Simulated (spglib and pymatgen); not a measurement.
Simulated powder pattern, Cu Kα1, λ = 1.54056 Å (kinematic, ideal powder, no thermal factors, no anomalous dispersion; the 14 strongest lines at most, above 1 %, up to 2θ = 90°):

```csv
2θ (°),I/Imax (%)
22.93,5.4
25.20,5.5
31.09,100
39.15,1.7
40.28,47
42.14,14
51.74,24
59.71,29
67.54,21
70.16,9.3
73.23,7.8
84.14,5.7
87.05,5.0
88.28,9.8
```

Pick the candidate that matches the pattern.
A. Hf2CuSb3, P-4m2 (No. 115), a = b = 3.9137 Å, c = 8.5853 Å, α = β = γ = 90.00°
B. Eu4Sb2O, I4/mmm (No. 139), a = b = 4.8838 Å, c = 16.9641 Å, α = β = γ = 90.00°
C. Eu(CdSb)2, P-3m1 (No. 164), a = b = 4.7439 Å, c = 7.7045 Å, α = β = 90.00°, γ = 120.00°
D. EuCuSb, P6₃/mmc (No. 194), a = b = 4.4738 Å, c = 8.5702 Å, α = β = 90.00°, γ = 120.00°

D, EuCuSb, P6₃/mmc (No. 194), a = b = 4.4738 Å, c = 8.5702 Å, α = β = 90.00°, γ = 120.00°

Other candidates: Hf2CuSb3, DFT-relaxed, Materials Project mp-19928; Eu(CdSb)2, DFT-relaxed, Materials Project mp-19774; Eu4Sb2O, DFT-relaxed, Materials Project mp-1078192.

The structure is the DFT-relaxed one (GGA, GGA+U or r2SCAN) of Materials Project entry mp-22292. Analysis: spglib and pymatgen, 0.01 Å.
